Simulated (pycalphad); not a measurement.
All values are pycalphad results on the COST 507 light-alloy database (1999) (1 atm), not direct measurements. The data set is of 1999 and partly superseded. Amounts are mole fractions of atoms.

Task: Compare equilibrium and Scheil-Gulliver solidification of Zn-30.38Al (wt.%).

Result: Both start at the liquidus, 791 K. In full equilibrium the last liquid goes at 703 K (range 88 K), and at 690 K the alloy holds fcc. With no diffusion in the solid (Scheil-Gulliver, steps of 2 K) the liquid lasts to an invariant point at 654 K (range 137 K), where the last 0.28 of it freezes; the solid then holds fcc 0.80, hcp (Zn) 0.20.

| last step ahead of the change, T (K) | liquid left there | liquid composition there (wt.%) | solids forming below it |
|---|---|---|---|
| 791 | 1.00 | 30.4 Al | fcc |
| 654 | 0.28 | 5.2 Al | fcc + hcp (Zn) |
Solids once formed stay as they are in this model, so peritectic reactions do not proceed; the changes are located to one step.
